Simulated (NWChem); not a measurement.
|  | SMILES | formula | geometry optimised at |
|---|---|---|---|
| A | F/C=C(/[SiH3])Cl | C2H4ClFSi | PBE0/def2-SVP |
| B | O=C[C@H](F)[SiH3] | C2H5FOSi | PBE0/def2-SVP |
| C | F[C@H]([SiH3])CCl | C2H6ClFSi | PBE0/def2-SVP |
| D | [NH2][Ge@@H]1[N]=C[O]1 | CH4GeN2O | PBE0/def2-SVP |

### Question
Rank by dipole moment, lowest first, as NWChem gives it at CAM-B3LYP/6-31G*. Flexible species stand in one conformer each, which need not be the lowest.

### Answer
B (1.25 D), A (2.08 D), C (2.63 D), D (2.94 D)
